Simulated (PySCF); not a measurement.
Gas-phase reaction: GeH₂F₂ = GeH₂ + F₂

Method: PySCF energies (xtb for GFN2) plus ideal-gas RRHO corrections (1 bar). † marks an energy on the PBE0/def2-TZVP geometry and frequencies; other levels use their own. All species are closed-shell singlets. B3LYP is the form with VWN-RPA correlation. Ge: all electrons, no relativistic terms. GeH₂F₂, GeH₂: computed as isolated molecules; such fragments, hydroxides, amides, oligomers or adducts are transient or little studied in the gas.

ωB97X-V/def2-TZVP† gives ΔH°(298 K) = 820 kJ.

### Question
What do B3LYP/def2-TZVP†, LDA/def2-TZVP†, GFN2-xTB give?

### Answer
B3LYP/def2-TZVP†: 788 kJ; LDA/def2-TZVP†: 826 kJ; GFN2-xTB: 658 kJ. For scale, ΔH°(298 K) is 820 kJ at this level, 806 kJ at ωB97M-V/def2-TZVP†, and runs from 658 to 869 kJ over the 20 levels computed.
